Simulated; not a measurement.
Worked example: relaxation of cell and atoms of CsI (Pm-3m, 2 atoms in the cell).

Computed with PBE (plane waves, PAW).

```yaml
crystal:
  lattice:
    - [4.57000, 0.00000, 0.00000]
    - [0.00000, 4.57000, 0.00000]
    - [0.00000, 0.00000, 4.57000]
  atoms:
    - { symbol: Cs, position: [0.00000, 0.00000, 0.00000] }
    - { symbol: I, position: [0.50000, 0.50000, 0.50000] }
```

Reference input (self-consistent single point, DFT, PBE, plane waves, default PAW files): basis.ecutwfc = 420 eV; kpoints.mp_grid.grid = 4 4 4; hamiltonian.xc = pbe; hamiltonian.pseudopotentials = {kind: paw} (the program's default PAW files); scf.occupations.method = fermi_dirac; scf.occupations.width = 0.01 eV. This run's input differs from it in these lines:

```diff
@@ -17,2 +17,4 @@
   occupations: { method: fermi_dirac, width: 0.01 }
+relax:
+  cell: {}
 output:
```

Log, with long lists cut:

```
   [... SCF lines of the steps left out ...]
relax step   1: F+E_penalty+E_count = -13186.73750544 eV  Δ(F+E_penalty+E_count) = +0.000e0 eV  max|allowed force component| = 9.716e-29 eV/Å  Δτ_max = 0.0000 Å  P = +0.740 GPa  Ω = 95.444 Å³  (6 SCF iters, dr2 threshold 1.00e-7 eV, accepted)
relax step   2: F+E_penalty+E_count = -13186.74500908 eV  Δ(F+E_penalty+E_count) = -7.504e-3 eV  max|allowed force component| = 4.700e-30 eV/Å  Δτ_max = 0.0000 Å  P = +0.473 GPa  Ω = 97.455 Å³  energy of the carried Pulay correction = -8.130e-5 eV  [...]
   [... lines left out ...]
relax step   4: F+E_penalty+E_count = -13186.75092434 eV  Δ(F+E_penalty+E_count) = -6.221e-5 eV  max|allowed force component| = 3.155e-30 eV/Å  Δτ_max = 0.0000 Å  P = +0.004 GPa  Ω = 101.713 Å³  energy of the carried Pulay correction = -2.479e-4 eV  [...]
relax step   5: F+E_penalty+E_count = -13186.75113805 eV  Δ(F+E_penalty+E_count) = -2.137e-4 eV  max|allowed force component| = 9.433e-30 eV/Å  Δτ_max = 0.0000 Å  P = +0.003 GPa  Ω = 101.713 Å³  stress off target by 2.61e-3 GPa  SCF on the basis [...]
basis re-selected at this cell: Δ(F+E_penalty+E_count) = -2.137e-4 eV, ΔP = -0.002 GPa vs the last step
the relaxation is at rest under the 48 symmetry operations that the run kept from its start: a minimum is not shown …
Free energy (F): -13186.751138 eV
Internal energy: -13186.751138 eV  (E = F + TS)
E sigma→0 (E₀):  -13186.751138 eV
Fermi energy:    5.255693 eV
--- Forces (eV/Å), atoms counted from 1 ---
  atom   1  Cs    -0.00000000    -0.00000000     0.00000000
  atom   2  I      0.00000000    -0.00000000    -0.00000000
   [... lines left out ...]
to start a new deck from the relaxed geometry:
  cell:  # Å, volume = 101.7131 Å³
    - [4.667944669998179, 9.007734844061134e-34, 0.0]
    - [-1.9881214321747402e-33, 4.667944669998179, 0.0]
    - [-5.135813185032629e-34, 0.0, 4.667944669998179]
  atoms:
    - { symbol: Cs, position: [2.9851211755728983e-35, 1.0535721796019441e-35, 8.779768163080834e-36] }
    - { symbol: I, position: [0.5, 0.5, 0.5] }
```

The run converged. 

Summary of the result:
```
Quantity                                                                           Result
------------------------------------------------  ---------------------------------------
Free energy E − TS (on the zero of these files)                            -13186.7511 eV
Top of the valence band (on the code's own zero)                                  3.41 eV
Gap on the k-point mesh                                                           3.68 eV
Pressure                                                                         0.00 GPa
Final cell                                        a = b = c = 4.668 Å, α = β = γ = 90.00°
Final volume per atom                                                            50.86 Å³
Relaxation steps                                                                        5
```

The starting cell has typed, rounded lattice constants, without a prior relaxation at this level. Spin-orbit coupling is off. The relaxation keeps the symmetry of its start, so its end need not be a minimum. The program's pressure includes its estimate of the finite-basis (Pulay) stress.

Keys are those of the program.
